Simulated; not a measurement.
# Al(111): modes of surface species, part 2 of 2

Aim: bond lengths and vibrational modes of species bound on Al(111).

DFT PBE, scalar-relativistic, plane waves, PAW; PAW set soft_1.

So far. Step 3 (Relaxation in the fixed cell: N at the fcc hollow site …): The largest force component left on a free atom is 0.51 meV/Å. Step 4 (Modes of the chosen sites: N at the fcc hollow site, 1 …): The highest mode of the block lies at 1172.3 cm⁻¹; the acoustic sum rule moved it by 0.0 cm⁻¹.

**5. Relaxation in the fixed cell: N at the fcc hollow site, 0.5 monolayer**

The slab carries N at the fcc hollow site, 0.5 monolayer. Its plane takes the lattice constant of the bulk relaxed at this level. The lowest layers are held, and the other atoms relax. The program lengthens the typed cell of 23.3 Å along the normal to 40.5 Å, as its cut-off of the electrostatics needs, and moves no atom.

System of this step: N at the fcc hollow site, 0.5 monolayer on Al(111). The cell holds 9 atoms: 8 Al and 1 N. Its edges and angles: a = 5.715 Å, b = 2.857 Å, c = 40.488 Å, α = 90.0°, β = 90.0°, γ = 60.0°. It derives from Al. Vacuum lies along c.

Contents of input.yaml:

```yaml
crystal:
  lattice:
    - [5.7146279101, 0.0, 0.0]
    - [1.4286619786, 2.4745030397, 0.0]
    - [0.0, 0.0, 23.3473949766]
  atoms:
    - { symbol: Al, position: [0.0, 0.0, 0.321303] }
    - { symbol: Al, position: [0.5, 0.0, 0.321303] }
    - { symbol: Al, position: [0.166667, 0.333333, 0.421228] }
    - { symbol: Al, position: [0.666667, 0.333333, 0.421228] }
    - { symbol: Al, position: [0.833333, 0.666667, 0.521153] }
    - { symbol: Al, position: [0.333333, 0.666667, 0.521153] }
    - { symbol: Al, position: [0.0, 0.0, 0.621078] }
    - { symbol: Al, position: [0.5, 0.0, 0.621078] }
    - { symbol: "N", position: [0.166667, 0.333333, 0.678697] }
  periodic: [true, true, false]
kpoints:
  mp_grid: { grid: [6, 12, 1] }
hamiltonian:
  xc: pbe
  pseudopotentials: { kind: paw, paw: { folder: soft_1 } }
scf:
  occupations: { method: methfessel_paxton, width: 0.15 }
output:
  forces: true
  eigenvalues: true
relax:
  adjacent_minimum: "off"
  f_tol: 0.003
  max_steps: 120
  constraints: [{ sites: [0, 1, 2, 3] }]
```

Run with:

```
> dft run input.yaml --threads 8 --pin off --max-ram 20480MiB --backend cpu --events-out ev --progress --plain --runs-dir out
```

Numbers of over 12 decimals in the logs are rounded to 6 here.

What it wrote:

```text
[...]
Warning: crystal.lattice, of which some number shows no typed digit to judge by, misses the space group found at crystal.symmetry.tolerance 1.0e-5 by more than rounding, which is why this is a warning: the operation that it misses by the most changes a squared length by the fraction 4.42e-6, and from 1e-6 on that is taken for a strain and not for rounding. The run uses the lattice that is a stretch of the typed one,  [...]
[...]
atoms:
    - { symbol: Al, position: [0.0, 0.0, 0.185277] }
    - { symbol: Al, position: [0.5, 0.0, 0.185277] }
    - { symbol: Al, position: [0.166667, 0.333333, 0.242898] }
    - { symbol: Al, position: [0.666667, 0.333333, 0.242898] }
    - { symbol: Al, position: [0.840489, 0.659511, 0.300363] }
    - { symbol: Al, position: [0.334955, 0.665045, 0.298770] }
    - { symbol: Al, position: [-0.026781, 0.026781, 0.368335] }
    - { symbol: Al, position: [0.505047, -0.00504722, 0.358261] }
    - { symbol: N, position: [0.177118, 0.322882, 0.377534] }
[key lines of the parts left out:]
SCF converged after 5 iterations
Free energy (F): -4683.674400 eV
Fermi energy:    -4.307924 eV
```

Wall time 92 s (8 threads of Arm Neoverse N1, shared host); peak memory 1.3 GiB; 12 min of CPU time.

Step by step:

| step | energy less that of the first step (eV) | largest force component (eV/Å) |
| --- | --- | --- |
| 1 | 0.0000 | 4.2692 |
| 2 | -0.9554 | 3.6134 |
| 3 | -1.7671 | 0.8366 |
| 4 | -1.9356 | 0.4587 |
| 5 | -1.9595 | 0.2234 |
| 6 | -1.9750 | 0.0514 |
| 7 | -1.9751 | 0.0513 |
| 8 | -1.9759 | 0.0043 |
| 9 | -1.9759 | 0.0016 |

Forces are held to the 2 operations that the run works with; a distortion that breaks them can't arise in this run.

The atoms that moved most (Å):

| atom | dx | dy | dz | length |
| --- | --- | --- | --- | --- |
| N9 | 0.045 | -0.026 | -0.560 | 0.562 |
| Al7 | -0.115 | 0.066 | 0.413 | 0.434 |
| Al6 | 0.007 | -0.004 | -0.071 | 0.071 |
| Al5 | 0.031 | -0.018 | -0.006 | 0.036 |
| Al8 | 0.022 | -0.012 | 0.005 | 0.025 |

The largest force component left on a free atom is 1.6 meV/Å.

**6. Modes of the chosen sites: N at the fcc hollow site, 0.5 monolayer**

Only 3 sites are displaced (2 Al and 1 N), with their periodic images, and all others stay at rest. This gives the modes that are localised on these sites for less work than the whole matrix.

Contents of input.yaml:

```yaml
crystal:
  lattice:
    - [5.7146224374, -3.1597e-06, 0.0]
    - [1.4286592423, 2.4745046195, 0.0]
    - [0.0, 0.0, 40.4884377605]
  atoms:
    - { symbol: Al, position: [0.0, 0.0, 0.1852772906] }
    - { symbol: Al, position: [0.5, 0.0, 0.1852772906] }
    - { symbol: Al, position: [0.166667, 0.333333, 0.2428983936] }
    - { symbol: Al, position: [0.666667, 0.333333, 0.2428983936] }
    - { symbol: Al, position: [0.8404889596, 0.6595110404, 0.3003634544] }
    - { symbol: Al, position: [0.3349552308, 0.6650447692, 0.2987697254] }
    - { symbol: Al, position: [-0.0267808401, 0.0267808401, 0.3683352475] }
    - { symbol: Al, position: [0.5050472211, -0.0050472211, 0.358260772] }
    - { symbol: "N", position: [0.1771184999, 0.3228815001, 0.3775341384] }
  periodic: [true, true, false]
kpoints:
  mp_grid: { grid: [6, 12, 1] }
hamiltonian:
  xc: pbe
  pseudopotentials: { kind: paw, paw: { folder: soft_1 } }
scf:
  occupations: { method: methfessel_paxton, width: 0.15 }
output:
  eigenvalues: true
phonons:
  method: fd
  supercell: [1, 1, 1]
  displaced_sites: [6, 7, 8]
  rigid_motions: translations
```

What it wrote:

```text
[...]
Crystal: 9 atoms, lattice volume = 572.541 Å³
Basis set: ecut = 420 eV, 11263 PW (Γ), exchange–correlation on 80×40×576 points (8 copies of the dense FFT grid, shifted against one another)
Bands: 24, of which v1, the nominal top of the filled ones, is band 15 counted from 1 (14 counted from 0)
Symmetry: 2 space group operations
k-points: 25 of 72 (time reversal used)
[...]
° read free of the cell's end (the report's vacuum.weakly_bound_levels)
[...]
force constants formed among 3 of 9 sites (Al 6, Al 7, N 8); the other 6 at rest. The modes move the named sites alone.
[...]
transpose residual: 3.3e-4 eV/Å²
[...]
unstable modes among the named sites: 0
  frequencies as built, with no sum rule (cm⁻¹): 49.38 51.47 97.99 133.89 163.40 253.19 587.60 801.90 818.76
  zero-point energy: 0.183343 eV/cell   skipped modes (ω ≤ 0): 0
[...]
[key lines of the parts left out:]
SCF converged after 15 iterations
Free energy (F): -4683.674400 eV
Fermi energy:    -4.307940 eV
```

It took 1.9 min on 8 threads; peak memory 1.4 GiB; 15 min of CPU time.

The other atoms of the cell are at rest; shares are of the kinetic energy, a minus sign marks an imaginary mode, and where like sites share a mode the one named is one choice of several. Modes of the displaced sites:

| mode | frequency (cm⁻¹) | share of Al (%) | share of N (%) | site with the largest share | its share (%) |
| --- | --- | --- | --- | --- | --- |
| 1 | 49.4 | 81 | 19 | Al7 | 41 |
| 2 | 51.5 | 77 | 23 | Al7 | 45 |
| 3 | 98.0 | 87 | 13 | Al7 | 85 |
| 4 | 133.9 | 88 | 12 | Al8 | 68 |
| 5 | 163.4 | 92 | 8 | Al8 | 87 |
| 6 | 253.2 | 46 | 54 | N9 | 54 |
| 7 | 587.6 | 71 | 29 | Al7 | 42 |
| 8 | 801.9 | 24 | 76 | N9 | 76 |
| 9 | 818.8 | 35 | 65 | N9 | 65 |

The same force constants with another mass on the added atoms, against the natural mean mass; listed are the real modes with at least half of their motion on these atoms, followed through small steps of mass, less those that pass through avoided crossings, where the squared overlap of new and old mass-weighted patterns is under 0.8. Modes after a change of mass:

| substitution | mode | frequency (cm⁻¹) | after (cm⁻¹) | ratio |
| --- | --- | --- | --- | --- |
| 15N | 6 | 253.2 | 248.5 | 1.019 |
| 15N | 8 | 801.9 | 781.4 | 1.026 |
| 15N | 9 | 818.8 | 801.0 | 1.022 |

The highest mode of the block lies at 818.8 cm⁻¹; the acoustic sum rule moved it by 0.0 cm⁻¹.

**7. Relaxation in the fixed cell: N at the fcc hollow site, 0.25 monolayer**

The slab carries N at the fcc hollow site, 0.25 monolayer. Its plane takes the lattice constant of the bulk relaxed at this level. The lowest layers are held, and the other atoms relax. The program lengthens the typed cell of 23.3 Å along the normal to 40.5 Å, as its cut-off of the electrostatics needs, and moves no atom.

System of this step: N at the fcc hollow site, 0.25 monolayer on Al(111). The cell holds 17 atoms: 16 Al and 1 N. Cell: a = 5.715 Å, b = 5.715 Å, c = 40.488 Å, α = 90.0°, β = 90.0°, γ = 60.0°. It derives from Al. Vacuum lies along c.

Contents of input.yaml:

```yaml
crystal:
  lattice:
    - [5.7146279101, 0.0, 0.0]
    - [2.8573139551, 4.9490160815, 0.0]
    - [0.0, 0.0, 23.3473949766]
  atoms:
    - { symbol: Al, position: [0.0, 0.0, 0.321303] }
    - { symbol: Al, position: [0.5, 0.0, 0.321303] }
    - { symbol: Al, position: [0.0, 0.5, 0.321303] }
    - { symbol: Al, position: [0.5, 0.5, 0.321303] }
    - { symbol: Al, position: [0.166667, 0.166667, 0.421228] }
    - { symbol: Al, position: [0.666667, 0.166667, 0.421228] }
    - { symbol: Al, position: [0.166667, 0.666667, 0.421228] }
    - { symbol: Al, position: [0.666667, 0.666667, 0.421228] }
    - { symbol: Al, position: [0.833333, 0.333333, 0.521153] }
    - { symbol: Al, position: [0.333333, 0.333333, 0.521153] }
    - { symbol: Al, position: [0.833333, 0.833333, 0.521153] }
    - { symbol: Al, position: [0.333333, 0.833333, 0.521153] }
    - { symbol: Al, position: [0.0, 0.0, 0.621078] }
    - { symbol: Al, position: [0.5, 0.0, 0.621078] }
    - { symbol: Al, position: [0.0, 0.5, 0.621078] }
    - { symbol: Al, position: [0.5, 0.5, 0.621078] }
    - { symbol: "N", position: [0.166667, 0.166667, 0.678697] }
  periodic: [true, true, false]
kpoints:
  mp_grid: { grid: [6, 6, 1] }
hamiltonian:
  xc: pbe
  pseudopotentials: { kind: paw, paw: { folder: soft_1 } }
scf:
  occupations: { method: methfessel_paxton, width: 0.15 }
output:
  forces: true
  eigenvalues: true
relax:
  adjacent_minimum: "off"
  f_tol: 0.003
  max_steps: 120
  constraints: [{ sites: [0, 1, 2, 3, 4, 5, 6, 7] }]
```

What it wrote:

```text
[...]
Crystal: 17 atoms, lattice volume = 1145.085 Å³
Basis set: ecut = 420 eV, 22551 PW (Γ), exchange–correlation on 80×80×576 points (8 copies of the dense FFT grid, shifted against one another)
Bands: 44, of which v1, the nominal top of the filled ones, is band 27 counted from 1 (26 counted from 0)
Symmetry: 6 space group operations
[...]
k-points: 7 of 36 (time reversal used)
[...]
- { symbol: Al, position: [0.166667, 0.666667, 0.242898] }
    - { symbol: Al, position: [0.666667, 0.666667, 0.242898] }
    - { symbol: Al, position: [0.839095, 0.330452, 0.298777] }
[...]
- { symbol: Al, position: [-0.0059606, -0.0059606, 0.359947] }
    - { symbol: Al, position: [0.511921, -0.0059606, 0.359947] }
    - { symbol: Al, position: [-0.0059606, 0.511921, 0.359947] }
    - { symbol: Al, position: [0.500000, 0.500000, 0.351928] }
    - { symbol: N, position: [0.166667, 0.166667, 0.377045] }
[key lines of the parts left out:]
SCF converged after 5 iterations
Free energy (F): -8982.295863 eV
Fermi energy:    -4.137701 eV
```

The job ended after 72 s (8 threads; peak memory 1.9 GiB; 9.2 min of CPU time).

Step by step:

| step | energy less that of the first step (eV) | largest force component (eV/Å) |
| --- | --- | --- |
| 1 | 0.0000 | 4.2589 |
| 2 | -0.8734 | 2.9571 |
| 3 | -1.3310 | 0.6173 |
| 4 | -1.4535 | 0.1618 |
| 5 | -1.4562 | 0.0276 |
| 6 | -1.4566 | 0.0059 |
| 7 | -1.4566 | 0.0005 |

Forces are held to the 6 operations that the run works with; a distortion that breaks them can't arise in this run.

The atoms that moved most (Å):

| atom | dx | dy | dz | length |
| --- | --- | --- | --- | --- |
| N17 | 0.000 | 0.000 | -0.580 | 0.580 |
| Al16 | 0.000 | 0.000 | -0.252 | 0.252 |
| Al13 | -0.051 | -0.029 | 0.073 | 0.094 |
| Al14 | 0.051 | -0.029 | 0.073 | 0.094 |
| Al15 | 0.000 | 0.059 | 0.073 | 0.094 |
| Al12 | 0.000 | 0.029 | -0.071 | 0.076 |
| Al9 | 0.025 | -0.014 | -0.071 | 0.076 |
| Al10 | -0.025 | -0.014 | -0.071 | 0.076 |

The largest force component left on a free atom is 0.46 meV/Å.

**8. Force constants among chosen sites: N at the fcc hollow site, 0.25 monolayer**

Only 4 sites are displaced (3 Al and 1 N), with their periodic images, and all others stay at rest. This gives the modes that are localised on these sites for less work than the whole matrix.

Contents of input.yaml:

```yaml
crystal:
  lattice:
    - [5.7146297219, 0.0, 0.0]
    - [2.857314861, 4.9490145124, 0.0]
    - [0.0, 0.0, 40.4884377605]
  atoms:
    - { symbol: Al, position: [0.0, 0.0, 0.1852772906] }
    - { symbol: Al, position: [0.5, 0.0, 0.1852772906] }
    - { symbol: Al, position: [0.0, 0.5, 0.1852772906] }
    - { symbol: Al, position: [0.5, 0.5, 0.1852772906] }
    - { symbol: Al, position: [0.1666666667, 0.1666666667, 0.2428983936] }
    - { symbol: Al, position: [0.6666666667, 0.1666666667, 0.2428983936] }
    - { symbol: Al, position: [0.1666666667, 0.6666666667, 0.2428983936] }
    - { symbol: Al, position: [0.6666666667, 0.6666666667, 0.2428983936] }
    - { symbol: Al, position: [0.83909508, 0.33045246, 0.2987766479] }
    - { symbol: Al, position: [0.33045246, 0.33045246, 0.2987766479] }
    - { symbol: Al, position: [0.8333333333, 0.8333333333, 0.2996461952] }
    - { symbol: Al, position: [0.33045246, 0.83909508, 0.2987766479] }
    - { symbol: Al, position: [-0.0059605967, -0.0059605967, 0.3599470102] }
    - { symbol: Al, position: [0.5119211935, -0.0059605967, 0.3599470102] }
    - { symbol: Al, position: [-0.0059605967, 0.5119211935, 0.3599470102] }
    - { symbol: Al, position: [0.5, 0.5, 0.3519282882] }
    - { symbol: "N", position: [0.1666666667, 0.1666666667, 0.3770446754] }
  periodic: [true, true, false]
kpoints:
  mp_grid: { grid: [6, 6, 1] }
hamiltonian:
  xc: pbe
  pseudopotentials: { kind: paw, paw: { folder: soft_1 } }
scf:
  occupations: { method: methfessel_paxton, width: 0.15 }
output:
  eigenvalues: true
phonons:
  method: fd
  supercell: [1, 1, 1]
  displaced_sites: [12, 13, 14, 16]
  rigid_motions: translations
```

What it wrote:

```text
[...]
Crystal: 17 atoms, lattice volume = 1145.085 Å³
Basis set: ecut = 420 eV, 22551 PW (Γ), exchange–correlation on 80×80×576 points (8 copies of the dense FFT grid, shifted against one another)
Bands: 44, of which v1, the nominal top of the filled ones, is band 27 counted from 1 (26 counted from 0)
Symmetry: 6 space group operations
k-points: 7 of 36 (time reversal used)
[...]
force constants formed among 4 of 17 sites (Al 12, Al 13, Al 14, N 16); the other 13 at rest. The modes move the named sites alone.
[...]
transpose residual: 1.6e-4 eV/Å²
[...]
unstable modes among the named sites: 0
  frequencies as built, with no sum rule (cm⁻¹): 115.38 115.38 122.20 130.70 146.00 146.00 239.19 239.19 247.87 580.30 692.99 692.99
  zero-point energy: 0.215002 eV/cell   skipped modes (ω ≤ 0): 0
[...]
[key lines of the parts left out:]
SCF converged after 12 iterations
Free energy (F): -8982.295863 eV
Fermi energy:    -4.137700 eV
```

Wall time 99 s (8 threads); peak memory 2.7 GiB; 13 min of CPU time.

The other atoms of the cell are at rest; shares are of the kinetic energy, a minus sign marks an imaginary mode, and where like sites share a mode the one named is one choice of several. Modes of the displaced sites:

| mode | frequency (cm⁻¹) | share of Al (%) | share of N (%) | site with the largest share | its share (%) |
| --- | --- | --- | --- | --- | --- |
| 1 | 115.4 | 84 | 16 | Al13 | 34 |
| 2 | 115.4 | 84 | 16 | Al15 | 39 |
| 3 | 122.2 | 100 | 0 | Al14 | 33 |
| 4 | 130.7 | 91 | 9 | Al13 | 30 |
| 5 | 146.0 | 96 | 4 | Al14 | 47 |
| 6 | 146.0 | 96 | 4 | Al15 | 63 |
| 7 | 239.2 | 91 | 9 | Al13 | 39 |
| 8 | 239.2 | 91 | 9 | Al15 | 48 |
| 9 | 247.9 | 48 | 52 | N17 | 52 |
| 10 | 580.3 | 62 | 38 | N17 | 38 |
| 11 | 693.0 | 28 | 72 | N17 | 72 |
| 12 | 693.0 | 28 | 72 | N17 | 72 |

The same force constants with another mass on the added atoms, against the natural mean mass; listed are the real modes with at least half of their motion on these atoms, followed through small steps of mass, less those that pass through avoided crossings, where the squared overlap of new and old mass-weighted patterns is under 0.8. Modes after a change of mass:

| substitution | mode | frequency (cm⁻¹) | after (cm⁻¹) | ratio |
| --- | --- | --- | --- | --- |
| 15N | 9 | 247.9 | 243.4 | 1.018 |
| 15N | 11 | 693.0 | 676.3 | 1.025 |
| 15N | 12 | 693.0 | 676.3 | 1.025 |

The highest mode of the block lies at 693.0 cm⁻¹; the acoustic sum rule moved it by 0.0 cm⁻¹.

**9. The series together**

The members are set side by side.

The anchoring bond is the shortest distance from the first added atom to the slab, and like atoms elsewhere in the cell can differ; degenerate modes stand as often as they occur. The species side by side:

| species | coverage (monolayer) | anchoring bond | its length (Å) | highest level (cm⁻¹) | second (cm⁻¹) | third (cm⁻¹) |
| --- | --- | --- | --- | --- | --- | --- |
| N at the fcc hollow site | 1 | N-Al | 1.671 | 1172 | 1172 | 281.1 |
| N at the fcc hollow site | 0.5 | N-Al | 1.788 | 818.8 | 801.9 | 587.6 |
| N at the fcc hollow site | 0.25 | N-Al | 1.844 | 693 | 693 | 580.3 |

**10. What came out**

* highest mode of the block of 2 sites, N at the fcc hollow site, 1 monolayer: 1172.3 cm⁻¹
* highest mode of the block of 3 sites, N at the fcc hollow site, 0.5 monolayer: 818.8 cm⁻¹
* highest mode of the block of 4 sites, N at the fcc hollow site, 0.25 monolayer: 693.0 cm⁻¹

**Reading.** With N at the fcc hollow site, 1 monolayer the highest mode of the block lies at 1172 cm⁻¹, 66 % on N and 34 % on Al. With N at the fcc hollow site, 0.5 monolayer the highest mode of the block lies at 819 cm⁻¹, 65 % on N and 35 % on Al. With N at the fcc hollow site, 0.25 monolayer the highest mode of the block lies at 693 cm⁻¹, 72 % on N and 28 % on Al. With all atoms beyond the displaced ones at rest, modes that spread into the slab are only rough; stretches of light atoms, well above the modes of the substrate atoms, are the least affected. Periodic images of the cell move in phase at the zone centre, so coupling to the images is part of these frequencies. These are harmonic frequencies at zero temperature: anharmonic shifts, linewidths and thermal expansion are left out. The runs are without spin polarisation, although the cell has an odd electron count.

[Logs are printed without paths, hosts, clocks, repeated set-up lines and the standing remarks that a program may print on its own settings, such as how far it seeks lower states.]

[Hosts, paths, dates, database ids (printed as entryN), source tags and the programs' standing remarks are cut or masked in the printed files.]
